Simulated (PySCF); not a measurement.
Gas-phase reaction: GaHCl2 ⇌ GaCl2 + H

Method: PySCF energies plus ideal-gas RRHO corrections (1 bar). † marks an energy on the PBE0/def2-TZVP geometry and frequencies; other levels use their own. CCSD(T) freezes the core. 6-31G* has spherical d functions here. Open shells (unrestricted): GaCl2 (multiplicity 2), H (multiplicity 2); the rest are closed-shell singlets. Ga: all electrons, no relativistic terms. GaHCl2, GaCl2: computed as isolated molecules; such fragments, hydroxides, amides, oligomers or adducts are transient or little studied in the gas. CCSD(T) isn't extrapolated to the basis-set limit.

BLYP/def2-TZVP† gives ΔH°(298 K) = 302 kJ.

Q: What do PBE0/def2-QZVP†, HF/6-31G*, CCSD(T)/def2-TZVPP† give?

A: PBE0/def2-QZVP†: 312 kJ; HF/6-31G*: 245 kJ; CCSD(T)/def2-TZVPP†: 331 kJ. For scale, ΔH°(298 K) is 302 kJ at this level, 326 kJ at ωB97M-V/def2-TZVP†, and runs from 245 to 345 kJ over the 20 levels computed.
